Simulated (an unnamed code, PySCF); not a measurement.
Series: H2E=E'H2. Isolated molecules, 0 K electronic values unless said otherwise. One relaxed conformer stands for each flexible species; it need not be the lowest. Strings in code marks are SMILES.

Quantity: vertical ionisation energy (energy after one electron is removed minus that of the parent at the parent's geometry), in eV. The restricted reference of `C=[SiH2]`, `[CH2]=[GeH2]` and `[SiH2]=[SiH2]` is unstable towards unrestricted orbitals.

Level 1: frozen-core CCSD(T)/def2-TZVPP // CAM-B3LYP-D3(BJ)/def2-TZVP (unnamed code)
Level 2: minus the HOMO energy of HF/3-21G // CAM-B3LYP-D3(BJ)/def2-TZVP (PySCF)
Level 3: minus the HOMO energy of HF/STO-3G // CAM-B3LYP-D3(BJ)/def2-TZVP (PySCF)
Level 4: HF/def2-TZVPP // CAM-B3LYP-D3(BJ)/def2-TZVP (unnamed code)

| species | level 1 | level 2 | level 3 | level 4 |
|---|---|---|---|---|
| `BN` | 11.33 | 11.85 | 10.30 | 9.67 |
| `[SiH2]=[SiH2]` | 8.12 | 7.70 | 3.70 | 6.81 |
| `[NH2][AlH2]` | 10.07 | 10.55 | 7.73 | 8.54 |
| `[CH2]=[GeH2]` | 8.76 | 8.28 | 5.80 | 7.09 |
| `[NH2][GaH2]` | 9.78 | 10.33 | 7.07 | 8.20 |
| `C=[SiH2]` | 8.91 | 8.61 | 5.79 | 7.30 |
| `C=[NH2+]` | 21.30 | 21.44 | 21.39 | 19.34 |
